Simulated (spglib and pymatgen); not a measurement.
Space group P2₁3 (No. 198); a = b = c = 8.701 Å, α = β = γ = 90.00°

| atom | site | symmetry | x | y | z |
|---|---|---|---|---|---|
| Hg | 12b | 1 | 0.0527 | 0.6063 | 0.1425 |
| As | 4a | .3. | 0.9829 | 0.9829 | 0.9829 |
| Br | 4a | .3. | 0.2363 | 0.2363 | 0.2363 |
| O | 12b | 1 | 0.1021 | 0.1043 | 0.8756 |
| O | 4a | .3. | 0.8696 | 0.8696 | 0.8696 |

### Question
Generate every atomic position in the conventional cell.

### Answer
36 atoms, in fractional coordinates:

```csv
atom,x,y,z
Hg,0.0527,0.6063,0.1425
Hg,0.1063,0.3575,0.9473
Hg,0.1425,0.0527,0.6063
Hg,0.3575,0.9473,0.1063
Hg,0.3937,0.6425,0.4473
Hg,0.4473,0.3937,0.6425
Hg,0.5527,0.8937,0.8575
Hg,0.6063,0.1425,0.0527
Hg,0.6425,0.4473,0.3937
Hg,0.8575,0.5527,0.8937
Hg,0.8937,0.8575,0.5527
Hg,0.9473,0.1063,0.3575
As,0.0171,0.4829,0.5171
As,0.4829,0.5171,0.0171
As,0.5171,0.0171,0.4829
As,0.9829,0.9829,0.9829
Br,0.2363,0.2363,0.2363
Br,0.2637,0.7637,0.7363
Br,0.7363,0.2637,0.7637
Br,0.7637,0.7363,0.2637
O,0.1021,0.1043,0.8756
O,0.1043,0.8756,0.1021
O,0.1244,0.6021,0.3957
O,0.3756,0.3979,0.8957
O,0.3957,0.1244,0.6021
O,0.3979,0.8957,0.3756
O,0.6021,0.3957,0.1244
O,0.6043,0.6244,0.8979
O,0.6244,0.8979,0.6043
O,0.8756,0.1021,0.1043
O,0.8957,0.3756,0.3979
O,0.8979,0.6043,0.6244
O,0.1304,0.3696,0.6304
O,0.3696,0.6304,0.1304
O,0.6304,0.1304,0.3696
O,0.8696,0.8696,0.8696
```

The structure is the DFT-relaxed one (GGA, GGA+U or r2SCAN) of Materials Project entry mp-558945. Analysis: spglib and pymatgen, 0.01 Å.
